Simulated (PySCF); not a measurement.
Gas-phase reaction: GaF₃ + 3 HF ⇌ GaH₃ + 6 F

Computed with PySCF and rigid-rotor harmonic-oscillator thermochemistry at 1 bar. † marks an energy on the PBE0/def2-TZVP geometry and frequencies. CCSD(T) freezes the core. Open shells (unrestricted): F (multiplicity 2, electronic degeneracy 6); the rest are closed-shell singlets. Spin-orbit splitting is ignored; it lowers the true energy and changes the entropy of F. B3LYP is the form with VWN-RPA correlation. Ga: all electrons, no relativistic terms. GaH₃: computed as isolated molecules; such fragments, hydroxides, amides, oligomers or adducts are transient or little studied in the gas. CCSD(T) isn't extrapolated to the basis-set limit; its ΔH°(298 K) is 2120.1 kJ in def2-SVP and 2255.9 kJ in def2-TZVPP. The harmonic model lacks anharmonicity and excited electronic states, which grow with temperature; levels with a mode under 35 cm⁻¹ are left out.

ΔH° and ΔS° at 298 K: B3LYP/def2-TZVP† 2226 kJ, 368 J/K; BLYP/def2-TZVP† 2291 kJ, 368 J/K; CCSD(T)/def2-TZVPP† 2256 kJ, 368 J/K.

**Question.** With the heat capacities included, give log10 K (1 bar) at 500, 800, 1000, 2000, 2500 K from B3LYP/def2-TZVP†, BLYP/def2-TZVP†, CCSD(T)/def2-TZVPP†.

**Answer.** 
```
T (K)  B3LYP/def2-TZVP†  BLYP/def2-TZVP†  CCSD(T)/def2-TZVPP†
-----  ----------------  ---------------  -------------------
500              -213.3           -220.1               -216.4
800              -125.9           -130.1               -127.8
1000              -96.7           -100.1                -98.2
2000              -37.9            -39.6                -38.7
2500              -26.1            -27.5                -26.7
```
